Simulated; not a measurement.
# LiF/LiH: short-period superlattices, part 2 of 2

Aim: gap, minibands and decay constants of LiF/LiH superlattices of several periods. The crystals are LiF rock salt(001) and LiH rock salt(001), on a common net of side 2.857 Å (-0.7 % and +0.8 % against typed lattice constants near PBE's). Layer spacings come from each crystal relaxed along the normal on that net, and the joins take the mean spacing. The stacks are then relaxed. The first steps treat the bulk crystals alone. r2SCAN has lattice constants of its own, so the true strain differs.

r2SCAN DFT, plane waves, PAW files (the session's first sound run).

So far, gap on path (eV): step 3 (band edges, strain -0.0073, crystal LiF rock salt(001)) 10.1; step 5 (the bulk crystal and its band edges, strain 0.0076, crystal LiH rock salt(001)) 3.52; step 7 (band edges of the superlattice, atomic layers of each crystal 1×1, k-mesh 8×8×6) 5.28; step 10 (band edges of the superlattice, atomic layers of each crystal 1×2, k-mesh 8×8×4) 4.66.

**11. Minibands and complex bands along the stacking, atomic layers of each crystal 1×2, k-mesh 8×8×4**

This step: r2SCAN DFT, plane waves, PAW files; complex bands by layer matching along the plane's normal.

File input.yaml:

```yaml
crystal:
  lattice:
    - [2.857, 0.0, 0.0]
    - [0.0, 2.857, 0.0]
    - [1.4285, 1.4285, 5.971442067]
  atoms:
    - { symbol: F, position: [0.0, 0.0, 0.0] }
    - { symbol: Li, position: [0.5, 0.5, 0.0] }
    - { symbol: H, position: [0.3320245506, 0.3320245506, 0.3359505186] }
    - { symbol: Li, position: [-0.1667955445, -0.1667955445, 0.3335906765] }
    - { symbol: H, position: [-0.3320245506, -0.3320245506, 0.6640494814] }
    - { symbol: Li, position: [0.1667955445, 0.1667955445, 0.6664093235] }
kpoints:
  mp_grid: { grid: [8, 8, 4] }
scf:
  occupations: { method: fixed }
  max_iter: 120
hamiltonian:
  xc: r2scan
output:
  eigenvalues: true
  transmission:
    leads: [[0, 0]]
    kpoints: [[0.0, 0.0], [-0.5, -0.5]]
    e_range: [-1.5, 6.16]
    de: 0.11
```

Started as:

```
dft run input.yaml --threads 4 --pin off --max-ram 10240MiB --backend cpu --events-out ev --progress --plain --runs-dir out
```

Elapsed: 11 s, on 4 threads of AMD EPYC 7R13 (Zen 3), shared host; peak memory 0.53 GiB; 38 s of CPU time.

This step gave:

```
decay constant at the filling level, zone centre          : 0.3826 Å⁻¹
decay constant at the filling level, slowest listed point : 0.3826 Å⁻¹
```

Lower lead, k parallel (0, 0); values up to 1.5 1/Å, a degenerate pair printed once or twice; energies at which all values exceed this have no row. The Im kz of the slowest decaying states by energy, zero at the highest filled level on the SCF mesh:

```
energy (eV)  decay 1 (Å⁻¹)  decay 2 (Å⁻¹)  decay 3 (Å⁻¹)  decay 4 (Å⁻¹)
     -1.500              -              -              -              -
     -0.950          0.157              -              -              -
     -0.510          0.265              -              -              -
      0.040          0.333              -              -              -
      0.480          0.364              -              -              -
      1.030          0.386              -              -              -
      1.470          0.393           1.49              -              -
      2.020          0.390           1.47              -              -
      2.460          0.379           1.45              -              -
      3.010          0.354           1.43              -              -
      3.450          0.323           1.41              -              -
      4.000          0.264           1.38              -              -
      4.550          0.163           1.35              -              -
      4.990           1.33           1.47              -              -
      5.540           1.30           1.44              -              -
      5.980           1.27           1.42           1.48              -
```

Lower lead, k parallel (-0.5, -0.5); values up to 1.5 1/Å, a degenerate pair printed once or twice; energies at which all values exceed this have no row. The Im kz of the slowest decaying states by energy, zero at the highest filled level on the SCF mesh:

```
energy (eV)  decay 1 (Å⁻¹)  decay 2 (Å⁻¹)  decay 3 (Å⁻¹)
    -1.5000          0.913           1.07              -
    -1.2800          0.882           1.06              -
    -0.9500          0.824           1.04              -
    -0.7300          0.773           1.03              -
    -0.5100          0.702           1.01              -
    -0.2900          0.583          0.998              -
     0.0400          0.396          0.975              -
     0.2600          0.621          0.959              -
     0.4800          0.706          0.942              -
     0.7000          0.758          0.925              -
     1.0300          0.810          0.897              -
     1.2500          0.834          0.877              -
     1.4700          0.854          0.856              -
     1.8000          0.823          0.876              -
     2.0200          0.799          0.888              -
     2.2400          0.774          0.774          0.897
     2.4600          0.747          0.905              -
     2.7900          0.703          0.914              -
     3.0100          0.671          0.918              -
     3.2300          0.636          0.922              -
     3.4500          0.596          0.924              -
     3.7800          0.527          0.527          0.926
     4.0000          0.471          0.926              -
     4.2200          0.400          0.926              -
     4.5500          0.219          0.924              -
     4.7700          0.922              -              -
     4.9900          0.140          0.140          0.919
     5.2100          0.266          0.916              -
     5.5400          0.336          0.910              -
     5.7600          0.357          0.906              -
     5.9800          0.368          0.901              -
```

At the listed wavevectors the last open channel is at -1.17 eV and the next at +4.77 eV on the grid, wider than the gap, since narrow bands can fall between grid energies. At +2.35 eV, the grid energy nearest the filling level (the middle of the gap on the SCF mesh), the slowest state at the listed wavevectors decays with κ = 0.383 Å⁻¹, its amplitude falling by e over 2.6 Å.

**12. Relaxation, stack LiF 1 / LiH 4, atomic layers of each crystal 1×4**

This step: r2SCAN DFT, plane waves, PAW files.

System of this step: LiF (1) / LiH (4). The cell holds 10 atoms: 1 F, 5 Li and 4 H. Cell: a = 2.857 Å, b = 2.857 Å, c = 10.167 Å, α = 81.9°, β = 81.9°, γ = 90.0°. Regions: 0: LiF, 2 atoms (1 F and 1 Li); 1: LiH, 8 atoms (4 H and 4 Li). The structure's axis is c.

File input.yaml:

```yaml
crystal:
  lattice:
    - [2.857, 0.0, 0.0]
    - [0.0, 2.857, 0.0]
    - [1.4285, 1.4285, 9.9642012008]
  atoms:
    - { symbol: F, position: [0.0, 0.0, 0.0] }
    - { symbol: Li, position: [0.5, 0.5, 0.0] }
    - { symbol: H, position: [0.4002664032, 0.4002664032, 0.1994671936] }
    - { symbol: Li, position: [-0.0997335968, -0.0997335968, 0.1994671936] }
    - { symbol: H, position: [-0.1999111989, -0.1999111989, 0.3998223979] }
    - { symbol: Li, position: [0.3000888011, 0.3000888011, 0.3998223979] }
    - { symbol: H, position: [0.1999111989, 0.1999111989, 0.6001776021] }
    - { symbol: Li, position: [-0.3000888011, -0.3000888011, 0.6001776021] }
    - { symbol: H, position: [-0.4002664032, -0.4002664032, 0.8005328064] }
    - { symbol: Li, position: [0.0997335968, 0.0997335968, 0.8005328064] }
kpoints:
  mp_grid: { grid: [8, 8, 4] }
scf:
  occupations: { method: fixed }
  max_iter: 120
hamiltonian:
  xc: r2scan
output:
  eigenvalues: false
  forces: true
relax:
  f_tol: 0.02
  max_steps: 40
```

Wall time 29 s (4 threads); peak memory 0.68 GiB; 96 s of CPU time.

Step by step:

```csv
step,energy less that of the first step (eV),largest force component (eV/Å)
1,0.0000,0.0769
2,0.0009,0.0890
3,-0.0015,0.0110
```

Relaxation step 2 was tried and not accepted.

The atoms that moved most (Å):

```csv
atom,dx,dy,dz,length
H9,0.000,0.000,-0.019,0.019
H3,0.000,0.000,0.019,0.019
Li10,0.000,0.000,-0.008,0.008
Li4,0.000,0.000,0.008,0.008
```

The largest force component on a free atom ends at 0.011 eV/Å.

**13. Band edges of the superlattice, atomic layers of each crystal 1×4, k-mesh 8×8×4**

File input.yaml:

```yaml
crystal:
  lattice:
    - [2.857, 0.0, 0.0]
    - [0.0, 2.857, 0.0]
    - [1.4285, 1.4285, 9.9642012008]
  atoms:
    - { symbol: F, position: [0.0, 0.0, 0.0] }
    - { symbol: Li, position: [0.5, 0.5, 0.0] }
    - { symbol: H, position: [0.3993155142, 0.3993155142, 0.2013692822] }
    - { symbol: Li, position: [-0.1001168004, -0.1001168004, 0.2002340741] }
    - { symbol: H, position: [-0.1999530943, -0.1999530943, 0.3999061093] }
    - { symbol: Li, position: [0.2999841294, 0.2999841294, 0.4000314247] }
    - { symbol: H, position: [0.1999530943, 0.1999530943, 0.6000938907] }
    - { symbol: Li, position: [-0.2999841294, -0.2999841294, 0.5999685753] }
    - { symbol: H, position: [-0.3993155142, -0.3993155142, 0.7986307178] }
    - { symbol: Li, position: [0.1001168004, 0.1001168004, 0.7997659259] }
kpoints:
  mp_grid: { grid: [8, 8, 4] }
  band_path: { path: [VBM, CBM], npoints: 24 }
scf:
  occupations: { method: fixed }
  max_iter: 120
hamiltonian:
  xc: r2scan
output:
  eigenvalues: true
  write_potential: true
  write_density: true
  volumetric_format: npy
```

It took 33 s on 4 threads; peak memory 0.63 GiB; 2 min of CPU time.

The searched edges give 4.02 eV, as on the mesh.

For the gap on path, step 7 gave 5.28 eV; this run, with 10 atoms and atomic layers of each crystal 1×4, gives 4.02 eV.

**14. Minibands and complex bands along the stacking, atomic layers of each crystal 1×4, k-mesh 8×8×4**

This step: r2SCAN DFT, plane waves, PAW files; complex bands by layer matching along the plane's normal.

input.yaml: that of step 13 with these lines changed.

```diff
@@ -18,3 +18,2 @@
   mp_grid: { grid: [8, 8, 4] }
-  band_path: { path: [VBM, CBM], npoints: 24 }
 scf:
@@ -26,4 +25,6 @@
   eigenvalues: true
-  write_potential: true
-  write_density: true
-  volumetric_format: npy
+  transmission:
+    leads: [[0, 0]]
+    kpoints: [[0.0, 0.0], [-0.5, -0.5]]
+    e_range: [-1.5, 5.52]
+    de: 0.1
```

Elapsed: 20 s, on 4 threads; peak memory 0.63 GiB; 71 s of CPU time.

Lower lead, k parallel (0, 0); values up to 1.5 1/Å, a degenerate pair printed once or twice; energies at which all values exceed this have no row. Table of Im kz of the slowest decaying states by energy, zero at the highest filled level on the SCF mesh:

| energy (eV) | decay 1 (Å⁻¹) | decay 2 (Å⁻¹) | decay 3 (Å⁻¹) |
| --- | --- | --- | --- |
| -1.5000 | 0.138 | - | - |
| -1.3000 | 0.121 | - | - |
| -1.0000 | - | - | - |
| -0.8000 | - | - | - |
| -0.5000 | 0.0939 | - | - |
| -0.3000 | 0.164 | - | - |
| 0.0000 | 0.221 | - | - |
| 0.2000 | 0.246 | - | - |
| 0.5000 | 0.273 | - | - |
| 0.7000 | 0.285 | - | - |
| 1.0000 | 0.299 | - | - |
| 1.2000 | 0.305 | - | - |
| 1.5000 | 0.310 | - | - |
| 1.7000 | 0.311 | - | - |
| 2.0000 | 0.309 | - | - |
| 2.2000 | 0.305 | 1.50 | 1.50 |
| 2.5000 | 0.297 | 1.48 | - |
| 2.7000 | 0.288 | 1.47 | - |
| 3.0000 | 0.272 | 1.45 | - |
| 3.2000 | 0.258 | 1.44 | - |
| 3.5000 | 0.231 | 1.42 | - |
| 3.7000 | 0.209 | 1.41 | - |
| 4.0000 | 0.163 | 1.39 | - |
| 4.2000 | 0.116 | 1.37 | - |
| 4.5000 | 1.35 | - | - |
| 4.7000 | 1.34 | - | - |
| 5.0000 | 1.32 | - | - |
| 5.2000 | 0.0571 | 1.30 | - |
| 5.5000 | 0.0959 | 1.28 | - |

At the listed wavevectors the last open channel is at -0.60 eV and the next at +4.40 eV on the grid, wider than the gap, since narrow bands can fall between grid energies. At +2.00 eV, the grid energy nearest the filling level (the middle of the gap on the SCF mesh), the slowest state at the listed wavevectors decays with κ = 0.309 Å⁻¹, its amplitude falling by e over 3.2 Å.

**15. A check of the settings: scf.n_extra_bands = 8**

This step: r2SCAN DFT, plane waves, PAW files; complex bands by layer matching along the plane's normal; changed: scf.n_extra_bands = 8.

This run repeats an earlier one, its twin (the minibands run), with one setting changed (scf.n_extra_bands; files written aside). It is meant to test whether the numerical route changes the result or only the time.

input.yaml: that of step 14 with these lines changed.

```diff
@@ -21,2 +21,3 @@
   max_iter: 120
+  n_extra_bands: 8
 hamiltonian:
```

The job ended after 17 s (4 threads; peak memory 0.63 GiB).

Lower lead, k parallel (0, 0); values up to 1.5 1/Å, a degenerate pair printed once or twice; energies at which all values exceed this have no row. The Im kz of the slowest decaying states by energy, zero at the highest filled level on the SCF mesh:

| energy (eV) | decay 1 (Å⁻¹) | decay 2 (Å⁻¹) | decay 3 (Å⁻¹) |
| --- | --- | --- | --- |
| -1.50 | 0.138 | - | - |
| -1.30 | 0.121 | - | - |
| -1.10 | 0.0764 | - | - |
| -0.90 | - | - | - |
| -0.70 | - | - | - |
| -0.60 | - | - | - |
| -0.40 | 0.136 | - | - |
| -0.20 | 0.187 | - | - |
| 0.00 | 0.221 | - | - |
| 0.20 | 0.246 | - | - |
| 0.40 | 0.265 | - | - |
| 0.60 | 0.279 | - | - |
| 0.80 | 0.291 | - | - |
| 1.00 | 0.299 | - | - |
| 1.10 | 0.303 | - | - |
| 1.30 | 0.307 | - | - |
| 1.50 | 0.310 | - | - |
| 1.70 | 0.311 | - | - |
| 1.90 | 0.310 | - | - |
| 2.10 | 0.308 | - | - |
| 2.30 | 0.303 | 1.49 | 1.49 |
| 2.50 | 0.297 | 1.48 | - |
| 2.70 | 0.288 | 1.47 | - |
| 2.90 | 0.278 | 1.46 | - |
| 3.00 | 0.272 | 1.45 | - |
| 3.20 | 0.258 | 1.44 | - |
| 3.40 | 0.241 | 1.43 | - |
| 3.60 | 0.221 | 1.41 | - |
| 3.80 | 0.195 | 1.40 | - |
| 4.00 | 0.163 | 1.39 | - |
| 4.20 | 0.116 | 1.37 | - |
| 4.40 | 1.36 | 1.36 | - |
| 4.60 | 1.35 | - | - |
| 4.70 | 1.34 | - | - |
| 4.90 | 1.32 | - | - |
| 5.10 | 0.00462 | 1.31 | - |
| 5.30 | 0.0763 | 1.29 | - |
| 5.50 | 0.0959 | 1.28 | - |

Lower lead, k parallel (-0.5, -0.5); values up to 1.5 1/Å, a degenerate pair printed once or twice; energies at which all values exceed this have no row. The Im kz of the slowest decaying states by energy, zero at the highest filled level on the SCF mesh:

```csv
energy (eV),decay 1 (Å⁻¹),decay 2 (Å⁻¹),decay 3 (Å⁻¹)
-1.50,0.897,1.10,-
-1.30,0.861,1.08,-
-1.00,0.795,1.06,-
-0.80,0.740,1.04,-
-0.50,0.619,1.02,-
-0.30,0.471,1.000,-
-0.10,0.200,0.981,-
0.00,0.057,0.972,-
0.20,0.516,0.952,-
0.40,0.621,0.932,-
0.70,0.709,0.901,-
0.90,0.747,0.879,-
1.20,0.790,0.844,0.844
1.40,0.811,0.819,-
1.60,0.794,0.829,-
1.90,0.753,0.850,-
2.10,0.724,0.861,-
2.40,0.677,0.874,-
2.60,0.642,0.881,-
2.80,0.605,0.605,0.887
3.10,0.542,0.893,-
3.30,0.493,0.896,-
3.60,0.401,0.899,-
3.80,0.312,0.901,-
4.10,0.0845,0.0845,0.901
4.30,0.224,0.900,-
4.50,0.239,0.899,-
4.80,0.204,0.896,-
5.00,0.133,0.894,-
5.30,0.889,-,-
5.50,0.159,0.159,0.885
```

The energy agrees with the twin's within 2e-6 eV and the result to the printed digits, after as many cycles: the change makes no difference here.

**16. Summary of results**

```json
{"gap, 1+1 layers": "5.28 eV", "gap, 1+2 layers": "4.66 eV", "gap, 1+4 layers": "4.02 eV", "least decay at +2.70 eV, listed points, 1+1 layers": "0.468 Å⁻¹", "least decay at +2.35 eV, listed points, 1+2 layers": "0.383 Å⁻¹", "least decay at +2.00 eV, listed points, 1+4 layers": "0.309 Å⁻¹"}
```

In words: The gap is smallest for 1+4 layers and largest for 1+1, a spread of 1.3 eV (4.02 to 5.28 eV). Only the second crystal's layer differs between these two. Thickening the second crystal alone, from 1 to 2 planes, takes the gap from 5.28 to 4.66 eV. r2SCAN still narrows gaps, if less than LDA and GGA do.

[Logs are printed without paths, hosts, clocks, repeated set-up lines and the standing remarks that a program may print on its own settings, such as how far it seeks lower states.]

[Hosts, paths, dates, database ids (printed as entryN), source tags and the programs' standing remarks are cut or masked in the printed files.]
